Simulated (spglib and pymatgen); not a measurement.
Film: CoSn2, I4/mcm (No. 140), a = b = 6.3045 Å, c = 5.4505 Å, α = β = γ = 90.00°.

Substrate: Cu, Fm-3m (No. 225), a = b = c = 3.5774 Å, α = β = γ = 90.00°; face (111).

### Question
How well do low-index faces of CoSn2 match Cu (111)? Give a small common cell within about 3 % in length and 1 % in angle.

### Answer
This is not unique; one that fits is lattice matching after Zur and McGill, cells up to 250 Å², about 3 % in length and 1 % in angle, strain as put on the film; geometry alone, chemistry at the interface ignored.

| film face | film meshes | substrate meshes | area (Å²) | side 1 (Å) | side 2 (Å) | angle (°) | strain 1 (%) | strain 2 (%) |
|---|---|---|---|---|---|---|---|---|
| (001) | 4 | 28 | 155.2 | 8.76 | 17.71 | 90.0 | -1.7 | -0.7 |
| (100) | 4 | 25 | 138.5 | 12.65 | 12.65 | 60.0 | +0.4 | +0.4 |
| (110) | 8 | 35 | 194.0 | 14.08 | 14.08 | 77.9 | +0.0 | +0.0 |
| (101) | 6 | 28 | 155.2 | 10.12 | 15.80 | 76.1 | -2.1 | +0.8 |

Cu: The structure is the DFT-relaxed one (GGA, GGA+U or r2SCAN) of Materials Project entry mp-30.

Coordinates from mp-20155 of the Materials Project (computed, not measured). Analysis: spglib and pymatgen, 0.01 Å.
